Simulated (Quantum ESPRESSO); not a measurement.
Worked example: self-consistent single point of MgO (I4mm, 2 atoms in the cell) in Quantum ESPRESSO.

Computed with PBE, GBRV 1.5 ultrasoft (PBE) pseudopotentials (plane waves; Quantum ESPRESSO).

The change in words: lattice scaled by 0.98; ecutrho: 200 Ry → 160 Ry. Reference geometry:
```yaml
crystal:
  lattice:
    - [0.00000, 2.09869, 2.09869]
    - [2.09869, 0.00000, 2.09869]
    - [2.09869, 2.09869, 0.00000]
  atoms:
    - { symbol: Mg, position: [0.01191, 0.01191, 0.98809] }
    - { symbol: O, position: [0.50000, 0.50000, 0.50000] }
```

Reference input (self-consistent single point, DFT, PBE, plane waves, GBRV 1.5 ultrasoft (PBE) pseudopotentials): ecutwfc = 40 Ry; ecutrho = 200 Ry; occupations = smearing; smearing = fermi-dirac; degauss = 0.00147 Ry; potentials = {Mg: mg_pbe_v1.4.uspp.F.UPF, O: o_pbe_v1.2.uspp.F.UPF}; K_POINTS = automatic 8 8 8 0 0 0; conv_thr = 1e-10 Ry. This run's input differs from it in these lines:

```diff
@@ -13,3 +13,3 @@
  ecutwfc = 40,
- ecutrho = 200,
+ ecutrho = 160,
  occupations = 'smearing',
@@ -25,4 +25,4 @@
 ATOMIC_POSITIONS angstrom
-Mg    0.00000000    0.00000000    0.04999907
-O     2.09868500    2.09868500    2.09868500
+Mg    0.00000000    0.00000000    0.04899908
+O     2.05671100    2.05671100    2.05671100
 K_POINTS automatic
@@ -30,5 +30,5 @@
 CELL_PARAMETERS angstrom
-   0.00000000     2.09868500     2.09868500
-   2.09868500     0.00000000     2.09868500
-   2.09868500     2.09868500     0.00000000
+   0.00000000     2.05671100     2.05671100
+   2.05671100     0.00000000     2.05671100
+   2.05671100     2.05671100     0.00000000
```

Output (repeated stretches shortened):

```
     Self-consistent Calculation

     iteration #  1     ecut=    40.00 Ry     beta= 0.70

     total energy              =    -157.70717214 Ry
     estimated scf accuracy    <       0.37945156 Ry

     iteration #  2     ecut=    40.00 Ry     beta= 0.70

     total energy              =    -157.80774926 Ry
     estimated scf accuracy    <       0.29456528 Ry

     iteration #  3     ecut=    40.00 Ry     beta= 0.70

     total energy              =    -157.86514676 Ry
     estimated scf accuracy    <       0.00193540 Ry

   [... 3 blocks of this kind left out ...]

     iteration #  7     ecut=    40.00 Ry     beta= 0.70

     total energy              =    -157.86535891 Ry
     estimated scf accuracy    <          2.1E-09 Ry

     iteration #  8     ecut=    40.00 Ry     beta= 0.70
     End of self-consistent calculation

     the Fermi energy is    11.6975 ev

!    total energy              =    -157.86535891 Ry
     estimated scf accuracy    <          8.3E-11 Ry
     smearing contrib. (-TS)   =       0.00000000 Ry
     internal energy E=F+TS    =    -157.86535891 Ry

     convergence has been achieved in   8 iterations

     Forces acting on atoms (cartesian axes, Ry/au):

     atom    1 type  1   force =     0.00000000   -0.00000000   -0.01457145
     atom    2 type  2   force =    -0.00000000    0.00000000    0.01457145

     Total force =     0.020607     Total SCF correction =     0.000006

          total   stress  (Ry/bohr**3)                   (kbar)     P=      190.65
   0.00126976  -0.00000000   0.00000000          186.79       -0.00        0.00
  -0.00000000   0.00126976  -0.00000000           -0.00      186.79       -0.00
   0.00000000  -0.00000000   0.00134844            0.00       -0.00      198.36

   JOB DONE.
```

The run converged in 8 iterations. Against the reference run the free energy rises by 43.3 meV/atom, the pressure goes from 7.00 to 19.06 GPa, the largest force goes from 0.294 to 0.375 eV/Å and the gap on the mesh goes from 4.870 to 5.490 eV.

The starting cell has typed, rounded lattice constants, without a prior relaxation at this level. Its lattice was rescaled by up to half a per cent. One atom was moved a little off its site on purpose. For this run, on top of that: lattice scaled by 0.98.
